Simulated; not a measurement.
**ZnO in Fm-3m**

```cif
data_O4Zn4
_chemical_formula_sum 'Zn4 O4'
_space_group_name_H-M_alt 'Fm-3m'
_space_group_IT_number 225
_space_group_name_Hall '-F 4 2 3'
_cell_length_a 4.32996
_cell_length_b 4.32996
_cell_length_c 4.32996
_cell_angle_alpha 90.000
_cell_angle_beta 90.000
_cell_angle_gamma 90.000
loop_
_atom_site_label
_atom_site_type_symbol
_atom_site_symmetry_multiplicity
_atom_site_Wyckoff_symbol
_atom_site_fract_x
_atom_site_fract_y
_atom_site_fract_z
_atom_site_occupancy
Zn1 Zn 4 a 0.00000 0.00000 0.00000 1
O1 O 4 b 0.50000 0.50000 0.50000 1
```

Question: Decompose the zone-centre vibrations into irreducible representations and say which are IR or Raman active.

Answer: Point group m-3m, 2 atoms in the primitive cell, 6 modes. Γ = 2T1u. Acoustic: T1u. IR active: T1u. Raman active: none. Silent: none. (Labels as in phonopy's character tables, standard setting.)

Relaxed structure: PBE, not spin-polarised, no dispersion term. These elements were put into this structure type; it need not be a real phase. (spglib and pymatgen; tolerance 0.01 Å.)
